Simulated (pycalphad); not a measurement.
## Effect of Ti content in Nb-Ti

Source of the numbers: pycalphad with the COST 507 light-alloy database (1999); pressure 1 atm. The database dates from 1999; later assessments differ in places, in temperatures and in the compounds included. Amounts are mole fractions of atoms. Diffusion is slow at the low end, where real alloys seldom reach equilibrium.

```
alloy              liquidus (K)  first solid  solidus (K)  phases at 1200 K
-----------------  ------------  -----------  -----------  ----------------
Nb-12.95Ti (at.%)          2628       BCC_A2         2554       BCC_A2 1.00
Nb-38.85Ti (at.%)          2410       BCC_A2         2297       BCC_A2 1.00
Nb-51.8Ti (at.%)           2306       BCC_A2         2192       BCC_A2 1.00
```

BCC_A2 is bcc.
